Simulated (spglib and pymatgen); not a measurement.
# V$_{2}$Cu$_{3}$Sb$_{4}$ in P6₃/mmc

Space group P6₃/mmc (No. 194); a = b = 8.5666 Å, c = 5.3203 Å, α = β = 90.00°, γ = 120.00°

```tsv
atom	site	symmetry	x	y	z
V	2c	-6m2	0.3333	0.6667	0.2500
V	2a	-3m.	0.0000	0.0000	0.0000
Cu	6g	.2/m.	0.5000	0.5000	0.5000
Sb	6h	mm2	0.1555	0.3111	0.2500
Sb	2d	-6m2	0.6667	0.3333	0.2500
```

### Question
Do the factor-group analysis of the Γ-point phonons.

### Answer
Point group 6/mmm, 18 atoms in the primitive cell, 54 modes. Γ = A1g + A2g + 3B1g + E1g + 4E2g + A1u + 6A2u + 2B1u + 4B2u + 8E1u + 5E2u. Acoustic: A2u + E1u. IR active: 5A2u + 7E1u. Raman active: A1g + E1g + 4E2g. Silent: A2g + 3B1g + A1u + 2B1u + 4B2u + 5E2u. (Labels as in phonopy's character tables, standard setting.)

Coordinates from mp-1188322 of the Materials Project (computed, not measured). Analysis: spglib and pymatgen, 0.01 Å.
